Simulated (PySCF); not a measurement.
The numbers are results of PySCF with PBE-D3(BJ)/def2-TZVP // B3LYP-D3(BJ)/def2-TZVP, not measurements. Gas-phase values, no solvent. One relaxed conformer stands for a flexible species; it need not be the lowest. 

Reference species (SMILES): `C1O/C1=N\[H]` (neutral, multiplicity 1).

The LUMO is -0.67 eV. The HOMO is -6.66 eV.

Changed species: `NC=C=O`.

What does the change do to the LUMO and HOMO?

the LUMO drops by 1.57 eV, to -2.24 eV; the HOMO rises by 1.11 eV, to -5.55 eV.
